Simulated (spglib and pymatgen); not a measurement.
Space group Fm-3m (No. 225); a = 7.627 Å, b = 7.627 Å, c = 7.627 Å, α = 90.00°, β = 90.00°, γ = 90.00°

```tsv
atom	site	symmetry	x	y	z
Zn	24d	m.mm	0.0000	0.2500	0.2500
Mo	4a	m-3m	0.0000	0.0000	0.0000
```

### Question
Compute the powder pattern for Fe Kα radiation (λ = 1.93735 Å).

### Answer
Simulated powder pattern, Fe Kα, λ = 1.93735 Å (kinematic, ideal powder, no thermal factors, no anomalous dispersion; the 30 strongest lines at most, above 1 %, up to 2θ = 90°):

```tsv
2θ (°)	d (Å)	I/Imax (%)	hkl
25.41	4.404	24	(111)
29.43	3.814	2.5	(200)
42.10	2.697	2.0	(220)
49.82	2.300	12	(311)
52.20	2.202	100	(222)
61.06	1.907	47	(400)
67.23	1.750	4.9	(331)
82.59	1.468	3.8	(511)+(333)
```

The structure is the DFT-relaxed one (GGA, GGA+U or r2SCAN) of Materials Project entry mp-972048. Worked out with spglib and pymatgen to 0.01 Å.
